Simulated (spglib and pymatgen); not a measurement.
# Li: a form to analyse

```
CELL_PARAMETERS angstrom
      4.94887     0.00000     0.00000
     -2.47443     4.28585     0.00000
      0.00000     0.00000     2.88884
ATOMIC_POSITIONS crystal
  Li 0.00000 0.00000 0.00000
  Li 0.66667 0.33333 0.50000
  Li 0.33333 0.66667 0.50000
```

Task: Compute the reciprocal basis b1, b2, b3 (a_i·b_j = 2π δ_ij).

Result: rows in 1/Å:
```
1.2696  0.7330  0.0000
0.0000  1.4660  0.0000
0.0000  0.0000  2.1750
```

Zone volume 4.048 Å⁻³.

Task: How many irreducible k-points remain of a Γ-centred 10×10×15 mesh, with time reversal?

Result: 112 of 1500.

Task: Which high-symmetry points and path would a band plot use?

Result: Several could match; the one computed here: the path of Hinuma et al. (seekpath, lattice type hP2): Γ–M, M–K, K–Γ, Γ–A, A–L, L–H, H–A, L–M, H–K.

| point | k1 | k2 | k3 |
|---|---|---|---|
| Γ | 0.0000 | 0.0000 | 0.0000 |
| M | 0.5000 | 0.0000 | 0.0000 |
| K | 0.3333 | 0.3333 | 0.0000 |
| A | 0.0000 | 0.0000 | 0.5000 |
| L | 0.5000 | 0.0000 | 0.5000 |
| H | 0.3333 | 0.3333 | 0.5000 |

Structure: Materials Project mp-1063005, relaxed with DFT. (spglib and pymatgen; tolerance 0.01 Å.)
